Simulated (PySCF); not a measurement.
Gas-phase reaction: SnH4 + 3 HCl ⇌ SnHCl3 + 6 H

Energies from PySCF, thermal terms from the rigid-rotor harmonic-oscillator model, ideal gas at 1 bar. † marks an energy on the PBE0/def2-TZVP geometry and frequencies. CCSD(T) freezes the core. Open shells (unrestricted): H (multiplicity 2); the rest are closed-shell singlets. Sn: scalar-relativistic def2 core potential, no spin-orbit coupling. SnHCl3: computed as isolated molecules; such fragments, hydroxides, amides, oligomers or adducts are transient or little studied in the gas. CCSD(T) isn't extrapolated to the basis-set limit; its ΔH°(298 K) is 1052.5 kJ in def2-SVP and 1100.1 kJ in def2-TZVPP. The harmonic model lacks anharmonicity and excited electronic states, which grow with temperature; levels with a mode under 35 cm⁻¹ are left out. Soft modes under 120 cm⁻¹ make the harmonic entropy rough for SnHCl3.

ΔH° and ΔS° at 298 K: BLYP/def2-TZVP† 1091 kJ, 245 J/K; CCSD(T)/def2-TZVPP† 1100 kJ, 245 J/K; M06-2X/def2-TZVP† 1016 kJ, 245 J/K.

With the heat capacities included, give log10 K (1 bar) at 1000, 1200, 1400, 1600, 2500 K from BLYP/def2-TZVP†, CCSD(T)/def2-TZVPP†, M06-2X/def2-TZVP†.


| T (K) | BLYP/def2-TZVP† | CCSD(T)/def2-TZVPP† | M06-2X/def2-TZVP† |
|---|---|---|---|
| 1000 | -42.4 | -42.9 | -38.5 |
| 1200 | -32.6 | -32.9 | -29.3 |
| 1400 | -25.4 | -25.8 | -22.7 |
| 1600 | -20.1 | -20.4 | -17.6 |
| 2500 | -6.4 | -6.6 | -4.8 |
